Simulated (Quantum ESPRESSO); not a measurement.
## Quantum ESPRESSO run on MgSi (P2_1/m, 4 atoms in the cell): self-consistent single point

Level of theory: LDA (PZ), GBRV 1.5 ultrasoft (LDA) pseudopotentials (plane waves; Quantum ESPRESSO).

The input file:

```fortran
&CONTROL
    calculation = 'scf'
    prefix = 'MgSi'
    outdir = './tmp'
    pseudo_dir = './'
    tprnfor = .true.
    tstress = .true.
/
&SYSTEM
    ibrav = 0
    nat = 4
    ntyp = 2
    ecutwfc = 40
    ecutrho = 200
    occupations = 'smearing'
    smearing = 'gauss'
    degauss = 0.0099958
/
&ELECTRONS
    conv_thr = 1e-10
    mixing_beta = 0.4
/
ATOMIC_SPECIES
Mg    24.3050  mg_lda_v1.4.uspp.F.UPF
Si    28.0850  si_lda_v1.uspp.F.UPF
CELL_PARAMETERS {angstrom}
   4.34918800     0.00000000     0.00000000
   0.00000000     3.53989000     0.00000000
  -1.79212300     0.00000000     4.68812000
ATOMIC_POSITIONS {crystal}
Mg    0.65942000    0.75000000    0.28348000
Mg    0.34058000    0.25000000    0.71652000
Si    0.12346000    0.25000000    0.15314000
Si    0.87654000    0.75000000    0.84686000
K_POINTS {automatic}
8 9 7  0 0 0
```

Output (repeated stretches shortened):

```
     Message from routine setup:
     using ibrav=0 with symmetry is DISCOURAGED, use correct ibrav instead
     G-vector sticks info
     --------------------
     sticks:   dense  smooth     PW     G-vecs:    dense   smooth      PW
     Sum         871     707    217                23217    16715    2811

     bravais-lattice index     =            0
     lattice parameter (alat)  =       8.2188  a.u.
     unit-cell volume          =     487.0721 (a.u.)^3
     number of atoms/cell      =            4
     number of atomic types    =            2
     number of electrons       =        28.00
     number of Kohn-Sham states=           18
     kinetic-energy cutoff     =      40.0000  Ry
     charge density cutoff     =     200.0000  Ry
     scf convergence threshold =      1.0E-10
     mixing beta               =       0.4000
     number of iterations used =            8  plain     mixing
     Exchange-correlation= SLA  PZ   NOGX NOGC
                           (   1   1   0   0   0   0   0)

     crystal axes: (cart. coord. in units of alat)
               a(1) = (   1.000000   0.000000   0.000000 )
               a(2) = (   0.000000   0.813920   0.000000 )
               a(3) = (  -0.412059   0.000000   1.077930 )

     reciprocal axes: (cart. coord. in units 2 pi/alat)
               b(1) = (  1.000000 -0.000000  0.382269 )
               b(2) = (  0.000000  1.228622 -0.000000 )
               b(3) = (  0.000000  0.000000  0.927704 )

     ./mg_lda_v1.4.uspp.F.UPF
     Pseudo is Ultrasoft, Zval = 10.0
     Using radial grid of  821 points,  7 beta functions with:
     Q(r) pseudized with  8 coefficients,  rinner =    1.200   1.200   1.200
                                                       1.200   1.200

     ./si_lda_v1.uspp.F.UPF
     Pseudo is Ultrasoft + core correction, Zval =  4.0
     Using radial grid of  899 points,  6 beta functions with:
     Q(r) pseudized with  8 coefficients,  rinner =    0.900   0.900   0.900
                                                       0.900   0.900

     atomic species   valence    mass     pseudopotential
     Mg               10.00    24.30500     Mg( 1.00)
     Si                4.00    28.08500     Si( 1.00)

      4 Sym. Ops., with inversion, found ( 2 have fractional translation)

   Cartesian axes

     site n.     atom                  positions (alat units)
         1        Mg     tau(   1) = (   0.5426095   0.6104398   0.3055716  )
         2        Mg     tau(   2) = (   0.0453313   0.2034799   0.7723584  )
         3        Si     tau(   3) = (   0.0603573   0.2034799   0.1650742  )
         4        Si     tau(   4) = (   0.5275835   0.6104398   0.9128558  )

     number of k points=   145  Gaussian smearing, width (Ry)=  0.0100

     Number of k-points >= 100: set verbosity='high' to print them.

     Dense  grid:    23217 G-vectors     FFT dimensions: (  40,  32,  45)

     Smooth grid:    16715 G-vectors     FFT dimensions: (  36,  30,  40)

     Initial potential from superposition of free atoms

     starting charge      27.3984, renormalised to      28.0000

     Self-consistent Calculation

     iteration #  1     ecut=    40.00 Ry     beta= 0.40
     Davidson diagonalization with overlap
     ethr =  1.00E-02,  avg # of iterations =  5.0

     total energy              =    -269.35601913 Ry
     estimated scf accuracy    <       0.38542927 Ry

     iteration #  2     ecut=    40.00 Ry     beta= 0.40
     Davidson diagonalization with overlap
     ethr =  1.38E-03,  avg # of iterations =  2.1

     total energy              =    -269.39799047 Ry
     estimated scf accuracy    <       0.03441026 Ry

     iteration #  3     ecut=    40.00 Ry     beta= 0.40
     Davidson diagonalization with overlap
     ethr =  1.23E-04,  avg # of iterations =  3.5

     total energy              =    -269.39917734 Ry
     estimated scf accuracy    <       0.00525003 Ry

   [... 6 blocks of this kind left out ...]

     iteration # 10     ecut=    40.00 Ry     beta= 0.40
     Davidson diagonalization with overlap
     ethr =  1.71E-12,  avg # of iterations =  3.3

     total energy              =    -269.39952612 Ry
     estimated scf accuracy    <          1.4E-10 Ry

     iteration # 11     ecut=    40.00 Ry     beta= 0.40
     Davidson diagonalization with overlap
     ethr =  5.15E-13,  avg # of iterations =  2.0

     End of self-consistent calculation

     Number of k-points >= 100: set verbosity='high' to print the bands.

     the Fermi energy is     7.3322 ev

!    total energy              =    -269.39952612 Ry
     estimated scf accuracy    <          3.5E-11 Ry
     smearing contrib. (-TS)   =      -0.00079777 Ry
     internal energy E=F+TS    =    -269.39872835 Ry

     The total energy is F=E-TS. E is the sum of the following terms:
     one-electron contribution =    -205.93912551 Ry
     hartree contribution      =     103.62009662 Ry
     xc contribution           =     -41.61314624 Ry
     ewald contribution        =    -125.46655322 Ry

     convergence has been achieved in  11 iterations

     Forces acting on atoms (cartesian axes, Ry/au):

     atom    1 type  1   force =     0.00219084    0.00000000   -0.00033451
     atom    2 type  1   force =    -0.00219084    0.00000000    0.00033451
     atom    3 type  2   force =    -0.00159528   -0.00000000    0.00664509
     atom    4 type  2   force =     0.00159528   -0.00000000   -0.00664509

     Total force =     0.010160     Total SCF correction =     0.000007

          total   stress  (Ry/bohr**3)                   (kbar)     P=       15.15
   0.00006797   0.00000000  -0.00003040           10.00        0.00       -4.47
   0.00000000   0.00011047   0.00000000            0.00       16.25        0.00
  -0.00003040   0.00000000   0.00013061           -4.47        0.00       19.21

   JOB DONE.
```

The run converged in 11 iterations.

The starting cell comes from a database of computed structures (which also holds hypothetical and non-ambient phases and stackings), without a prior relaxation at this level. Its lattice was rescaled by a random factor within 2.5 % of one.

Cost on one core of a shared machine: roughly 80 s.
